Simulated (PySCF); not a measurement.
Gas-phase reaction: 2 GeH2 + C3H8 ⇌ 2 GeH3 + C3H6 (cyclic)

Method: PySCF energies (xtb for GFN2) plus ideal-gas RRHO corrections (1 bar). † marks an energy on the PBE0/def2-TZVP geometry and frequencies; other levels use their own. CCSD(T) freezes the core. 6-31G* has spherical d functions here. Open shells (unrestricted): GeH3 (multiplicity 2); the rest are closed-shell singlets. GFN2 has no spin-polarisation term. B3LYP is the form with VWN-RPA correlation. Ge: all electrons, no relativistic terms. GeH2, GeH3: computed as isolated molecules; such fragments, hydroxides, amides, oligomers or adducts are transient or little studied in the gas. CCSD(T) isn't extrapolated to the basis-set limit; its ΔH°(298 K) is 83.4 kJ in def2-SVP and 81.2 kJ in def2-TZVPP. The harmonic model lacks anharmonicity and excited electronic states, which grow with temperature; levels with a mode under 35 cm⁻¹ are left out. Internal rotation in C3H8 is treated as a harmonic vibration of one conformer, which makes the entropy rough.

ΔH° and ΔS° at 298 K: B3LYP/6-31G* 124 kJ, -13 J/K; B3LYP/def2-TZVP† 108 kJ, -13 J/K; CCSD(T)/def2-TZVPP† 81 kJ, -13 J/K; GFN2-xTB 282 kJ, -14 J/K.

### Question
With the heat capacities included, give log10 K (1 bar) at 800, 1000, 1200, 1800, 2500 K from B3LYP/6-31G*, B3LYP/def2-TZVP†, CCSD(T)/def2-TZVPP†, GFN2-xTB.

### Answer
```json
[
 {"T (K)": "800", "B3LYP/6-31G*": "-8.7", "B3LYP/def2-TZVP†": "-7.7", "CCSD(T)/def2-TZVPP†": "-5.9", "GFN2-xTB": "-19.1"},
 {"T (K)": "1000", "B3LYP/6-31G*": "-7.0", "B3LYP/def2-TZVP†": "-6.2", "CCSD(T)/def2-TZVPP†": "-4.8", "GFN2-xTB": "-15.3"},
 {"T (K)": "1200", "B3LYP/6-31G*": "-5.9", "B3LYP/def2-TZVP†": "-5.2", "CCSD(T)/def2-TZVPP†": "-4.1", "GFN2-xTB": "-12.8"},
 {"T (K)": "1800", "B3LYP/6-31G*": "-4.0", "B3LYP/def2-TZVP†": "-3.6", "CCSD(T)/def2-TZVPP†": "-2.8", "GFN2-xTB": "-8.6"},
 {"T (K)": "2500", "B3LYP/6-31G*": "-2.9", "B3LYP/def2-TZVP†": "-2.7", "CCSD(T)/def2-TZVPP†": "-2.1", "GFN2-xTB": "-6.3"}
]
```
